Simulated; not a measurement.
A set of cells, compared by their size of the site moment on Fe.

Cell A: Fe (bcc, Im-3m), 1 atom in the cell; spin state with PBE: net moment 2.2 μB a cell, k-point mesh 30×30×30 on the run's own vectors.
```xyz
1
Lattice="-1.4160 1.4160 1.4160 1.4160 -1.4160 1.4160 1.4160 1.4160 -1.4160" Properties=species:S:1:pos:R:3 pbc="T T T"
Fe     0.0000     0.0000     0.0000
```

Cell B: Fe8N (I4/mmm), 9 atoms in the cell; this is a cell from a database of computed structures that this text hasn't matched to a measured one; spin state with PBE: parallel moments, net moment 18.8 μB a cell, k-point mesh 12×12×12 on the run's own vectors.
```
CELL_PARAMETERS angstrom
      2.83634     2.83634    -3.10746
     -2.83634     2.83634     3.10746
      2.83634    -2.83634     3.10746
ATOMIC_POSITIONS crystal
  Fe 0.50000 0.25000 0.75000
  Fe 0.50000 0.75000 0.25000
  Fe 0.00000 0.29375 0.29375
  Fe 0.00000 0.70625 0.70625
  Fe 0.48544 0.24272 0.24272
  Fe 0.51456 0.75728 0.75728
  Fe 0.00000 0.24272 0.75728
  Fe 0.00000 0.75728 0.24272
  N  0.00000 0.00000 0.00000
```

Cell C: Fe4N (Pm-3m), 5 atoms in the cell; spin state with PBE: parallel moments, net moment 9.7 μB a cell, k-point mesh 14×14×14 on the run's own vectors.
```yaml
crystal:
  lattice:
    - [3.78139, 0.00000, 0.00000]
    - [0.00000, 3.78139, 0.00000]
    - [0.00000, 0.00000, 3.78139]
  atoms:
    - { symbol: Fe, position: [0.00000, 0.50000, 0.50000] }
    - { symbol: Fe, position: [0.50000, 0.00000, 0.50000] }
    - { symbol: Fe, position: [0.50000, 0.50000, 0.00000] }
    - { symbol: Fe, position: [0.00000, 0.00000, 0.00000] }
    - { symbol: N, position: [0.50000, 0.50000, 0.50000] }
```

All numbers come from an electronic-structure code, plane waves with PAW, the program's default PAW set, cutoff 420 eV. The structures are at rest with PBE. Neutral cells; Fermi-Dirac smearing of at most 0.10 eV in the solids, energies taken to zero width. The structures are the rest points that the relaxations reached, not proven lowest. No Hubbard U is applied. Spin states are those reached from the starting moments, not proven ground states. A dispersion term ran beside these levels; it doesn't touch the electrons. Spin density integrated in a sphere around each atom; mean over the atoms, with the range where they differ.

Values (μB):

```
cell                  PBE
----  -------------------
A                    2.21
B     2.28 (1.94 to 2.82)
C     2.31 (2.08 to 2.98)
```

With PBE the value is lowest for A and highest for C.
